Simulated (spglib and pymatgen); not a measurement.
Simulated powder pattern, Cu Kα1, λ = 1.54056 Å (kinematic, ideal powder, no thermal factors, no anomalous dispersion; the 14 strongest lines at most, above 1 %, up to 2θ = 90°):

```csv
2θ (°),I/Imax (%)
9.74,35
10.10,33
24.70,35
24.96,33
24.98,33
28.26,100
28.98,98
29.27,94
40.72,34
40.97,32
41.12,36
41.30,35
41.50,34
41.81,34
```

Problem. To which candidate does the pattern belong?
A. Y6IrI10, P-1 (No. 2), a = 7.7076 Å, b = 9.6311 Å, c = 9.7334 Å, α = 107.36°, β = 96.97°, γ = 104.69°
B. Y4InIr, F-43m (No. 216), a = b = c = 13.6985 Å, α = β = γ = 90.00°
C. Y6NiI10, P-1 (No. 2), a = 7.6547 Å, b = 9.6038 Å, c = 9.6252 Å, α = 107.26°, β = 96.93°, γ = 104.79°

Solution. A, Y6IrI10, P-1 (No. 2), a = 7.7076 Å, b = 9.6311 Å, c = 9.7334 Å, α = 107.36°, β = 96.97°, γ = 104.69°

Other candidates: Y4InIr, DFT-relaxed, Materials Project mp-672679; Y6NiI10, DFT-relaxed, Materials Project mp-1188535.

Coordinates from mp-28864 of the Materials Project (computed, not measured). Analysis: spglib and pymatgen, 0.01 Å.
